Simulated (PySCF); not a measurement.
Gas-phase reaction: 3 GaH₃ + (CH₃)₃N + C₃H₄ (propyne) ⇌ Ga(CH₃)₂NH₂ + 2 GaH(CH₃)₂

Computed with PySCF and rigid-rotor harmonic-oscillator thermochemistry at 1 bar. † marks an energy on the PBE0/def2-TZVP geometry and frequencies; other levels use their own. MP2 freezes the core. All species are closed-shell singlets. Ga: all electrons, no relativistic terms. Methyl groups turn as free rotors in Ga(CH₃)₂NH₂, GaH(CH₃)₂. GaH₃, Ga(CH₃)₂NH₂, GaH(CH₃)₂: computed as isolated molecules; such fragments, hydroxides, amides, oligomers or adducts are transient or little studied in the gas. MP2 isn't extrapolated to the basis-set limit; its ΔH°(298 K) is -535.2 kJ in def2-SVP and -607.2 kJ in def2-TZVPP. The harmonic model lacks anharmonicity and excited electronic states, which grow with temperature; levels with a mode under 35 cm⁻¹ are left out. Internal rotation in (CH₃)₃N is treated as a harmonic vibration of one conformer, which makes the entropy rough.

```tsv
level	ΔE electronic, kJ	ΔH°(298 K), kJ	ΔS°(298 K), J/K	ΔG°(1600 K), kJ
BLYP/def2-TZVP†	-551	-506	-194	-202
MP2/def2-SVP†	-581	-535	-194	-232
PBE/def2-SVP	-579	-533	-192	-233
PBE0/def2-TZVP	-619	-574	-194	-270
r2SCAN/def2-TZVP†	-626	-580	-194	-277
LDA/def2-TZVP†	-652	-606	-194	-303
ωB97M-V/def2-TZVP†	-603	-558	-194	-254
ωB97X-V/def2-TZVP†	-606	-560	-194	-256
```
ΔH° is lowest at LDA/def2-TZVP† and highest at BLYP/def2-TZVP†. No reference value is set beside these.
